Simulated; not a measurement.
## 2H-VOS monolayer in a perpendicular field

What dipole does a perpendicular field induce in the 2H-VOS monolayer? A positive field points along +c.

Calculated with an electronic-structure code; plane-wave DFT, PBE-D3(BJ), built-in PAW (set soft_1); PAW set soft_1.

This is a report of a sequence of runs, with most program output left out.

### Step 1. Set-up

The cell holds 3 atoms: 1 S, 1 V and 1 O. Cell: a = 2.993 Å, b = 2.993 Å, c = 36.649 Å, α = 90.0°, β = 90.0°, γ = 120.0°. Vacuum lies along c.

As a file:

```cif
data_structure
_symmetry_space_group_name_H-M 'P 1'
_symmetry_Int_Tables_number 1
_cell_length_a 2.9927
_cell_length_b 2.9927
_cell_length_c 36.6489
_cell_angle_alpha 90.000
_cell_angle_beta 90.000
_cell_angle_gamma 120.000
_cell_volume 284.26
loop_
_atom_site_label
_atom_site_type_symbol
_atom_site_fract_x
_atom_site_fract_y
_atom_site_fract_z
_atom_site_occupancy
S1 S 0.33333 0.66667 0.46113 1
V2 V 0.00000 0.00000 0.50841 1
O3 O 0.33333 0.66667 0.53887 1
```

### Step 2. Relaxation

The starting cell is a guess, so the in-plane lattice and the atoms are relaxed first, with the slab cut off from its images along the normal.

input.yaml reads:

```yaml
crystal:
  lattice:
    - [2.992714, 0.0, 0.0]
    - [-1.496357, 2.5917663503, 0.0]
    - [0.0, 0.0, 36.6488884913]
  atoms:
    - { symbol: S, position: [0.3333333333, 0.6666666667, 0.4611326754] }
    - { symbol: V, position: [0.0, 0.0, 0.508411951], spin: 1.0 }
    - { symbol: O, position: [0.3333333333, 0.6666666667, 0.5388673246] }
  periodic: [true, true, false]
magnetization:
  spin_polarized: true
kpoints:
  mp_grid: { grid: [12, 12, 1] }
hamiltonian:
  xc: pbe
  dispersion: d3bj
  pseudopotentials: { kind: paw, paw: { folder: soft_1 } }
scf:
  occupations: { method: fermi_dirac, width: 0.05 }
  convergence: { dr2_threshold: 1.0e-09 }
relax:
  f_tol: 0.004
  max_steps: 90
  cell: {}
output:
  write_potential: true
  write_density: true
  volumetric_format: npy
```

On the command line:

```console
$ dft run input.yaml --threads 2 --pin off --max-ram 3072MiB --backend cpu --events-out ev --progress --plain --runs-dir out
```

Elapsed: 82 s, on 2 threads of Intel Xeon Platinum 8375C at 2.90GHz (Ice Lake), shared host; peak memory 0.66 GiB; 2.6 min of CPU time.

The steps of the relaxation:

| step | energy less that of the first step (eV) | largest force component (eV/Å) | volume (Å³) |
| --- | --- | --- | --- |
| 1 | 0.0000 | 2.6087 | 284.26 |
| 2 | -0.3051 | 0.6082 | 288.10 |
| 3 | -0.3866 | 0.0569 | 274.78 |
| 4 | -0.3885 | 0.0338 | 272.59 |
| 5 | -0.3886 | 0.0029 | 272.72 |
| 6* | -0.3859 | 0.0021 | 272.72 |

Relaxation steps marked * repeat the geometry before them on a plane-wave basis chosen anew for their cell, so energy and pressure can jump there.

Forces are held to the 6 operations that the run works with; a distortion that breaks them can't arise in this run.

| cell as run | before | after | change |
| --- | --- | --- | --- |
| a (Å) | 2.993 | 2.931 | -2.1 % |
| b (Å) | 2.993 | 2.931 | -2.1 % |

The atoms that moved most (Å, along periodic axes as changes of fractional coordinates times the final cell, across vacuum about the mean position):

| atom | dx | dy | dz | length |
| --- | --- | --- | --- | --- |
| O3 | 0.000 | 0.000 | -0.129 | 0.129 |
| S1 | 0.000 | 0.000 | 0.118 | 0.118 |
| V2 | 0.000 | 0.000 | 0.010 | 0.010 |

The relaxed structure:

```xyz
3
Lattice="2.9313 0.0000 0.0000 -1.4657 2.5386 0.0000 0.0000 0.0000 36.6489" Properties=species:S:1:pos:R:3
S     0.0000    1.6924   17.0181
V     0.0000    0.0000   18.6432
O     0.0000    1.6924   19.6203
```

This step gave:

* energy at zero smearing: -4384.4723 eV
* total moment: 0.6978 μB
* site moments: -0.03358, 0.4588, 0.05854 μB

Site moment by atom:

| atom | site moment (μB) |
| --- | --- |
| S1 | -0.034 |
| V2 | 0.459 |
| O3 | 0.059 |

The lattice constant a goes from 2.993 to 2.931 Å.

### Step 3. Atoms held, field 0

A sawtooth potential applies the field, turning back in the middle of the vacuum. With the dipole correction the typed value is the field outside the slab. The induced dipole is small, so the SCF threshold is tight.

The cell differs from the one that the last finished run ended in (c 36.649 → 20.602 Å).

input.yaml reads:

```yaml
crystal:
  lattice:
    - [2.9313236045, 0.0, 0.0]
    - [-1.4656618022, 2.5386007082, 0.0]
    - [0.0, 0.0, 20.6022154896]
  atoms:
    - { symbol: S, position: [0.3333333333, 0.6666666667, 0.4368462219], spin: -0.03 }
    - { symbol: V, position: [0.0, 0.0, 0.5157228421], spin: 0.46 }
    - { symbol: O, position: [0.3333333333, 0.6666666667, 0.5631537781], spin: 0.06 }
magnetization:
  spin_polarized: true
kpoints:
  mp_grid: { grid: [18, 18, 1] }
  band_path:
    path: [[0, 0, 0], [0.5, 0, 0], [0.33333333, 0.33333333, 0], [0, 0, 0]]
    npoints: 16
hamiltonian:
  xc: pbe
  dispersion: d3bj
  pseudopotentials: { kind: paw, paw: { folder: soft_1 } }
scf:
  occupations: { method: fermi_dirac, width: 0.02585 }
  convergence: { dr2_threshold: 1.0e-10 }
efield:
  axis: 3
  dipole_correction: true
  ramp_position: 0.97
  ramp_width: 0.06
  amplitude: 0
output:
  dos: { projected: true, e_range: [-6, 5] }
  write_potential: true
  write_density: true
  volumetric_format: npy
  elf: true
```

Wall time 25 s (2 threads); peak memory 0.56 GiB.

This step gave:

```yaml
energy_at_zero_smearing: -4384.4703 eV
total_moment: 0.6712 μB
site_moments: -0.03208, 0.4433, 0.05384 μB
work_function_upper_face: 6.329 eV
work_function_lower_face: 5.456 eV
dipole_along_the_normal: -0.03591 e·Å
step_between_the_vacuum_levels: 0.8732 eV
```

Running mean over a fixed 2.7 Å (it still follows the layers) of the planar mean; the ramp of the sawtooth is left out. Table of electron's electrostatic potential energy less the Fermi level by z:

| z (Å) | electron's electrostatic potential energy less the Fermi level (eV) |
| --- | --- |
| 2.86 | 5.46 |
| 3.29 | 5.46 |
| 3.72 | 5.46 |
| 4.01 | 5.46 |
| 4.44 | 5.46 |
| 4.86 | 5.45 |
| 5.29 | 5.45 |
| 5.72 | 5.44 |
| 6.01 | 5.42 |
| 6.44 | 5.30 |
| 6.87 | 4.85 |
| 7.30 | 3.28 |
| 7.73 | 0.780 |
| 8.16 | -1.63 |
| 8.44 | -2.84 |
| 8.87 | -5.01 |
| 9.30 | -7.87 |
| 9.73 | -10.2 |
| 10.16 | -10.9 |
| 10.44 | -10.5 |
| 10.87 | -9.07 |
| 11.30 | -7.31 |
| 11.73 | -4.65 |
| 12.16 | -1.39 |
| 12.45 | 0.716 |
| 12.88 | 3.53 |
| 13.31 | 5.44 |
| 13.73 | 6.17 |
| 14.16 | 6.30 |
| 14.59 | 6.32 |
| 14.88 | 6.33 |
| 15.31 | 6.33 |
| 15.74 | 6.33 |
| 16.17 | 6.33 |
| 16.60 | 6.33 |
| 16.88 | 6.33 |
| 17.31 | 6.33 |
| 17.74 | 6.33 |

The density of states has structure finer than the step of the table below, so its rows give means over 0.2 eV, whole bins alone (the curve runs from -6 to 1.99 eV). Peaks (eV: height): total -4.57: 8.62, -4.40: 6.93, -2.03: 8.92, -1.92: 7.17, -0.54: 6.53, 0.04: 9.17, 1.83: 8.54; up -4.70: 5.80, -4.57: 3.89, -2.14: 3.66, -2.03: 6.17, -0.54: 6.53, 1.36: 4.22, 1.53: 5.35; down -5.64: 3.67, -5.12: 3.45, -4.57: 4.72, -4.40: 5.36, -1.92: 6.32, 0.04: 8.91, 1.83: 7.39.

The density of states by energy, zero at the Fermi level; means over each step; values in states/eV a cell:

| energy (eV) | total | up | down |
| --- | --- | --- | --- |
| -5.8 | 3.59 | 1.69 | 1.90 |
| -5.6 | 3.48 | 1.24 | 2.24 |
| -5.4 | 1.89 | 1.13 | 0.759 |
| -5.2 | 3.03 | 1.82 | 1.21 |
| -5.0 | 1.65 | 0.262 | 1.39 |
| -4.8 | 2.18 | 1.88 | 0.302 |
| -4.6 | 5.92 | 3.08 | 2.84 |
| -4.4 | 4.43 | 1.54 | 2.89 |
| -4.2 | 2.81 | 1.16 | 1.65 |
| -4.0 | 1.59 | 0.814 | 0.771 |
| -3.8 | 0.974 | 0.450 | 0.524 |
| -3.6 | 0.773 | 0.373 | 0.400 |
| -3.4 | 0.669 | 0.339 | 0.330 |
| -3.2 | 0.687 | 0.354 | 0.333 |
| -3.0 | 0.791 | 0.438 | 0.353 |
| -2.8 | 1.67 | 1.02 | 0.650 |
| -2.6 | 1.11 | 0.331 | 0.776 |
| -2.4 | 1.28 | 0.812 | 0.468 |
| -2.2 | 3.83 | 2.14 | 1.68 |
| -2.0 | 4.95 | 2.20 | 2.75 |
| -1.8 | 1.80 | 0.869 | 0.932 |
| -1.6 | 2.19 | 1.29 | 0.897 |
| -1.4 | 1.53 | 0.589 | 0.943 |
| -1.2 | 0.883 | 0.367 | 0.516 |
| -1.0 | 0.398 | 0.00177 | 0.396 |
| -0.8 | 0.135 | 0 | 0.135 |
| -0.6 | 2.26 | 2.26 | 0 |
| -0.4 | 1.25 | 1.25 | 0 |
| -0.2 | 0.355 | 0.355 | 0 |
| 0.0 | 3.66 | 0.262 | 3.40 |
| 0.2 | 1.08 | 0.214 | 0.861 |
| 0.4 | 0.525 | 0.198 | 0.327 |
| 0.6 | 0.443 | 0.193 | 0.250 |
| 0.8 | 0.639 | 0.430 | 0.208 |
| 1.0 | 0.885 | 0.697 | 0.188 |
| 1.2 | 1.38 | 1.20 | 0.183 |
| 1.4 | 2.65 | 2.40 | 0.252 |
| 1.6 | 3.17 | 2.46 | 0.714 |
| 1.8 | 4.43 | 1.21 | 3.22 |

Projected DOS per atom over height of the atomic layer and energy from the Fermi level. Layers: S V O from below.

Ten even steps from '_' (0.01 states/eV) to '@' (2.80 states/eV), each cell a mean:
```
::%%__
..##__
__--__
__..__
__..__
__**..
__--__
__::__
__..__
--::__
++::..
##::::
::____
::____
..____
..____
..__--
..::@@
::--##
::..==
::::==
----**
```
Columns: height of the atomic layer (Å) from 9 to 11.6 (not evenly spaced); rows upwards: energy from the Fermi level (eV) from -5.96 to 1.96.

Projected DOS per atom, spin up over height of the atomic layer and energy from the Fermi level. Layers: S V O from below.

Values in states/eV, 22 rows by 3 columns, each cell a mean:
```
0.28 0.78 0.10
0.46 1.76 0.13
0.09 0.79 0.04
0.02 0.28 0.04
0.01 0.13 0.06
0.01 0.18 0.07
0.09 0.99 0.26
0.06 0.62 0.12
0.05 0.11 0.01
0.36 0.44 0.03
0.63 0.40 0.14
1.21 0.47 0.43
0.30 0.12 0.10
0.39 0.15 0.14
0.21 0.08 0.06
0.23 0.06 0.09
0.26 0.07 0.32
0.20 0.27 1.05
0.41 0.62 1.52
0.24 0.24 0.47
0.35 0.27 0.49
0.46 0.53 0.94
```
Columns: height of the atomic layer (Å) from 9 to 11.6 (not evenly spaced); rows upwards: energy from the Fermi level (eV) from -5.96 to 1.96.

Projected DOS per atom, spin down over height of the atomic layer and energy from the Fermi level. Layers: S V O from below.

Ten even steps from '0' (0.00 states/eV) to '9' (1.75 states/eV), each cell a mean:
```
280
020
000
000
010
081
000
000
110
210
521
411
200
100
100
100
103
139
113
213
113
224
```
Columns: height of the atomic layer (Å) from 9 to 11.6 (not evenly spaced); rows upwards: energy from the Fermi level (eV) from -5.96 to 1.96.

Deep bands are left out, so band numbers here count from the lowest band kept and differ from the log's. The electronic bands at the labelled points (eV, zero at the Fermi level; # counts the bands kept):

| point | up #5 | up #6 | up #7 | up #8 | down #5 | down #6 | down #7 | down #8 |
| --- | --- | --- | --- | --- | --- | --- | --- | --- |
| Γ | -1.11 | -1.11 | 0.76 | 2.28 | -0.80 | -0.80 | 1.32 | 2.56 |
| halfway | -2.28 | -1.54 | -0.26 | 1.49 | -2.21 | -1.31 | 0.29 | 1.86 |
| M | -2.13 | -1.49 | -0.52 | 1.22 | -2.03 | -1.41 | 0.03 | 1.84 |
| halfway | -3.00 | -2.07 | -0.46 | 0.94 | -2.92 | -1.96 | 0.12 | 1.59 |
| K | -3.99 | -2.05 | -0.59 | 0.72 | -3.92 | -1.94 | 0.03 | 1.39 |
| halfway | -2.47 | -1.91 | -0.37 | 1.36 | -2.35 | -1.77 | 0.19 | 1.77 |
| Γ | -1.11 | -1.11 | 0.76 | 2.28 | -0.80 | -0.80 | 1.32 | 2.56 |

Site moment by atom:

| atom | site moment (μB) |
| --- | --- |
| S1 | -0.032 |
| V2 | 0.443 |
| O3 | 0.054 |

Spin density in the ca plane at fractional y = 0.667, with atoms of S and O within 0.2 Å of it.

Ten even steps from '0' (-1.05 × 1e-2 e/Å³) to '9' (8.08 × 1e-2 e/Å³), each cell a mean:
```
11111111111111111110011498311111111111111111
11111111111111111111011498311111111111111111
11111111111111111100001354211111111111111111
11111111111111111000001121233111111111111111
11111111111111111000000012688311111111111111
11111111111111111000000012699311111111111111
11111111111111111000000121233211111111111111
11111111111111111100001353211111111111111111
```
Columns run along c (16.0 Å, from fractional 0.09 to 0.86 of the cell), rows up along a (2.9 Å). Atoms in or near the plane, at fractional coordinates: S at (0.44, 0.33), O at (0.56, 0.33).

ELF in the ca plane at fractional y = 0.667, with atoms of S and O within 0.2 Å of it. It is the smooth field of the valence electrons, not physical close to the nuclei.

Ten even steps from '0' (0.00) to '9' (0.94), each cell a mean:
```
00000000000000000123332122111000000000000000
00000000000000000122331122111000000000000000
00000000000000013677775211355420000000000000
00000000000000257997687314788752000000000000
00000000000001479994147426758863100000000000
00000000000001479993047426748863100000000000
00000000000000258997577314888752000000000000
00000000000000024678886211466420000000000000
```
Columns run along c (16.0 Å, from fractional 0.09 to 0.86 of the cell), rows up along a (2.9 Å). Atoms in or near the plane, at fractional coordinates: S at (0.44, 0.33), O at (0.56, 0.33).

Valence density in the ca plane at fractional y = 0.667, with atoms of S and O within 0.2 Å of it. It is the smooth field of the valence electrons, not physical close to the nuclei.

Ten steps, logarithmic in the rise over the least value, from '0' (0.0 e/Å³) to '9' (7.1 e/Å³), each cell a mean:
```
00000000000000000122333444321100000000000000
00000000000000000122333444321100000000000000
00000000000000001234444344443200000000000000
00000000000000001355555334676410000000000000
00000000000000002455455435898520000000000000
00000000000000002455455436898620000000000000
00000000000000001355565435786420000000000000
00000000000000001234544334443210000000000000
```
Columns run along c (16.0 Å, from fractional 0.09 to 0.86 of the cell), rows up along a (2.9 Å). Atoms in or near the plane, at fractional coordinates: S at (0.44, 0.33), O at (0.56, 0.33).

The work function of the upper face is 6.33 eV.

### Step 4. Single point, field 0.1 V/Å

Edit input.yaml of step 3 so:

```diff
@@ -26,7 +26,6 @@
   dipole_correction: true
-  ramp_position: 0.97
-  ramp_width: 0.06
-  amplitude: 0
+  ramp_position: 0.9272
+  ramp_width: 0.1456
+  amplitude: 0.1
 output:
-  dos: { projected: true, e_range: [-6, 5] }
   write_potential: true
@@ -34,2 +33 @@
   volumetric_format: npy
-  elf: true
```

The job ended after 24 s (2 threads; peak memory 0.57 GiB).

The dipole is -0.0186 e·Å, 0.0173 e·Å from its value without field.

### Step 5. Atoms held, field -0.1 V/Å

Edit input.yaml of step 4 so:

```diff
@@ -28,3 +28,3 @@
   ramp_width: 0.1456
-  amplitude: 0.1
+  amplitude: -0.1
 output:
```

It took 23 s on 2 threads; peak memory 0.56 GiB.

The dipole is -0.0532 e·Å, -0.0173 e·Å from its value without field.

### Step 6. Response, atoms held

This step: plane-wave DFT, PBE-D3(BJ), built-in PAW (set soft_1); response to a field along the normal, atoms held; PAW set soft_1.

The dipoles give the slope, and the difference of two potentials shows where the field is screened.

Numbers from this step:

| Property | Result |
| --- | --- |
| equivalent conductor thickness p/(ε₀AE) | 4.204 Å |
| distance between the outer atoms | 2.602 Å |

Table of dipole of the cell by applied field:

| applied field (V/Å) | dipole of the cell (e·Å) |
| --- | --- |
| -0.1000 | -0.0532 |
| 0.0000 | -0.0359 |
| 0.1000 | -0.0186 |

The total moment by applied field:

| applied field (V/Å) | total moment (μB) |
| --- | --- |
| -0.1000 | 0.672 |
| 0.0000 | 0.671 |
| 0.1000 | 0.670 |

Local field over the applied field, running mean. From the potentials at -0.1 and 0.1 V/Å; running mean over 2.5 Å. Local field over applied field against z:

| z (Å) | local field over applied field |
| --- | --- |
| 4.01 | 1.000 |
| 4.44 | 0.999 |
| 4.86 | 0.998 |
| 5.29 | 0.994 |
| 5.72 | 0.985 |
| 6.15 | 0.961 |
| 6.58 | 0.908 |
| 7.01 | 0.811 |
| 7.44 | 0.675 |
| 7.87 | 0.525 |
| 8.30 | 0.364 |
| 8.73 | 0.219 |
| 9.16 | 0.122 |
| 9.59 | 0.0689 |
| 10.02 | 0.0463 |
| 10.59 | 0.0755 |
| 11.02 | 0.149 |
| 11.45 | 0.260 |
| 11.87 | 0.393 |
| 12.30 | 0.550 |
| 12.73 | 0.702 |
| 13.16 | 0.832 |
| 13.59 | 0.926 |
| 14.02 | 0.972 |
| 14.45 | 0.990 |
| 14.88 | 0.997 |
| 15.31 | 0.999 |
| 15.74 | 1.000 |
| 16.17 | 1.000 |
| 16.60 | 1.000 |

Electrons, planar mean, per unit field. Table of induced electron density by z:

z (Å), induced electron density (e/Å³ per V/Å) and a bar from the least value:
```
     4.01    0.00000 ################
     4.29    0.00000 ################
     4.72    0.00001 ################
     5.01    0.00001 ################
     5.44    0.00003 ################
     5.72    0.00007 ################
     6.01    0.00013 ################
     6.44    0.00033 #################
     6.72    0.00061 ##################
     7.01    0.00108 ####################
     7.44    0.00227 #########################
     7.73    0.00326 #############################
     8.16    0.00356 ##############################
     8.44    0.00214 ########################
     8.73    0.00096 ####################
     9.16    0.00153 ######################
     9.44    0.00064 ##################
     9.73   -0.00085 ############
    10.16   -0.00135 ###########
    10.44    0.00066 ###################
    10.87    0.00033 #################
    11.16   -0.00146 ##########
    11.45   -0.00202 ########
    11.87   -0.00255 ######
    12.16   -0.00401 
    12.45   -0.00344 ##
    12.88   -0.00166 #########
    13.16   -0.00089 ############
    13.59   -0.00032 ###############
    13.88   -0.00016 ###############
    14.16   -0.00007 ################
    14.59   -0.00002 ################
    14.88   -0.00001 ################
    15.17    0.00000 ################
    15.59    0.00000 ################
    15.88    0.00000 ################
    16.31    0.00000 ################
    16.60    0.00000 ################
```

By hand: between -0.1 and 0.1 V/Å the dipole changes by 0.03458 e·Å, a slope of 0.1729 e·Å²/V. A perfect conductor of thickness t has p = ε₀AEt, so t = 180.95 × 0.1729 / 7.441 = 4.20 Å (e/ε₀ = 180.95 V·Å, A in Å²).

The induced dipole is that of a conductor 4.20 Å thick.

### Step 7. Summary of results

| Quantity | Value |
| --- | --- |
| gap without field | none |
| work function, upper face | 6.33 eV |
| step between the vacuum levels | 0.873 eV |
| equivalent conductor thickness, atoms held | 4.20 Å |

**Reading.** The induced dipole equals that of a perfect conductor 4.20 Å thick, while the outer atoms lie 2.60 Å apart. The two faces differ: the vacuum level above lies 0.87 eV higher than the one below. There is no gap over 0.03 eV, with or without the field. For an open d or f shell that can be the fault of a semilocal functional without a Hubbard term. The magnetic order is the one reached from the typed start; other orders were not compared.

[Logs are printed without paths, hosts, clocks, repeated set-up lines and the standing remarks that a program may print on its own settings, such as how far it seeks lower states.]

[Hosts, paths, dates, database ids (printed as entryN), source tags and the programs' standing remarks are cut or masked in the printed files.]

[Maps of the electrostatic potential energy from the program leave out the sawtooth potential of an applied field or a dipole correction, so their vacuum need not be flat; planar profiles and work functions include it.]

[The density of states shown here was stored with 400 of the rows of the run's finer table, so its peaks can read low, often by over a quarter, or be missed, and its means over a window can be off by a tenth or more.]
